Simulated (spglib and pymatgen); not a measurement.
An unreduced description of a crystal follows.

```yaml
crystal:
  lattice:
    - [-3.31801, -1.50114, -12.15815]
    - [5.17975, -9.33204, 8.20209]
    - [0.41262, -0.98849, 12.05344]
  atoms:
    - { symbol: Cs, position: [0.33313, 0.10620, 0.70871] }
    - { symbol: Cs, position: [0.23123, 0.31000, 0.82501] }
    - { symbol: Cs, position: [0.40403, 0.96440, 0.17761] }
    - { symbol: Cs, position: [0.30213, 0.16820, 0.29391] }
    - { symbol: O, position: [0.54973, 0.67300, 0.27571] }
    - { symbol: O, position: [0.86983, 0.03280, 0.78451] }
    - { symbol: O, position: [0.12093, 0.53060, 0.05151] }
    - { symbol: O, position: [0.71843, 0.33560, 0.88351] }
    - { symbol: O, position: [0.62843, 0.51560, 0.95881] }
    - { symbol: O, position: [0.76543, 0.24160, 0.21811] }
    - { symbol: O, position: [0.00683, 0.75880, 0.04381] }
    - { symbol: O, position: [0.08553, 0.60140, 0.72691] }
    - { symbol: O, position: [0.58423, 0.60400, 0.60091] }
    - { symbol: O, position: [0.15793, 0.45660, 0.37701] }
    - { symbol: O, position: [0.51433, 0.74380, 0.95111] }
    - { symbol: O, position: [0.98923, 0.79400, 0.77291] }
    - { symbol: O, position: [0.47733, 0.81780, 0.62561] }
    - { symbol: O, position: [0.95223, 0.86800, 0.44391] }
    - { symbol: O, position: [0.91683, 0.93880, 0.11911] }
    - { symbol: O, position: [0.05103, 0.67040, 0.40171] }
    - { symbol: O, position: [0.64603, 0.48040, 0.22971] }
    - { symbol: O, position: [0.68303, 0.40640, 0.55871] }
    - { symbol: Ti, position: [0.06453, 0.64340, 0.07601] }
    - { symbol: Ti, position: [0.57073, 0.63100, 0.92661] }
    - { symbol: Ti, position: [0.02573, 0.72100, 0.72821] }
    - { symbol: Ti, position: [0.68353, 0.40540, 0.95701] }
    - { symbol: Ti, position: [0.95173, 0.86900, 0.04561] }
    - { symbol: Ti, position: [0.64703, 0.47840, 0.61331] }
    - { symbol: Ti, position: [0.98823, 0.79600, 0.38931] }
    - { symbol: Ti, position: [0.60953, 0.55340, 0.27441] }
```

Problem. What is the symmetry of this crystal? Give space group, standard cell and sites.

Solution. Monoclinic, point group 2/m, Pearson symbol mS60; the primitive cell holds 30 atoms. Sites, in one of the equivalent choices of origin:

Space group C2/m (No. 12); a = 20.3480 Å, b = 3.8276 Å, c = 12.1009 Å, α = γ = 90.00°, β = 107.10°

```json
[
 {"atom": "Cs", "site": "4i", "symmetry": "m", "x": "0.0864", "y": "0.5000", "z": "0.0829"},
 {"atom": "Cs", "site": "4i", "symmetry": "m", "x": "0.0155", "y": "0.5000", "z": "0.3391"},
 {"atom": "Ti", "site": "4i", "symmetry": "m", "x": "0.2469", "y": "0.0000", "z": "0.1660"},
 {"atom": "Ti", "site": "4i", "symmetry": "m", "x": "0.2081", "y": "0.0000", "z": "0.3974"},
 {"atom": "Ti", "site": "4i", "symmetry": "m", "x": "0.1706", "y": "0.0000", "z": "0.6238"},
 {"atom": "Ti", "site": "4i", "symmetry": "m", "x": "0.1341", "y": "0.0000", "z": "0.8580"},
 {"atom": "O", "site": "4i", "symmetry": "m", "x": "0.2666", "y": "0.5000", "z": "0.2002"},
 {"atom": "O", "site": "4i", "symmetry": "m", "x": "0.1716", "y": "0.0000", "z": "0.2432"},
 {"atom": "O", "site": "4i", "symmetry": "m", "x": "0.1346", "y": "0.0000", "z": "0.4612"},
 {"atom": "O", "site": "4i", "symmetry": "m", "x": "0.3033", "y": "0.0000", "z": "0.3597"},
 {"atom": "O", "site": "4i", "symmetry": "m", "x": "0.0522", "y": "0.0000", "z": "0.8734"},
 {"atom": "O", "site": "4i", "symmetry": "m", "x": "0.1892", "y": "0.0000", "z": "0.0251"},
 {"atom": "O", "site": "4i", "symmetry": "m", "x": "0.2679", "y": "0.0000", "z": "0.5781"},
 {"atom": "O", "site": "4i", "symmetry": "m", "x": "0.3403", "y": "0.0000", "z": "0.1452"},
 {"atom": "O", "site": "4i", "symmetry": "m", "x": "0.0992", "y": "0.0000", "z": "0.6798"}
]
```

Coordinates from mp-1213715 of the Materials Project (computed, not measured). Analysis: spglib and pymatgen, 0.01 Å.
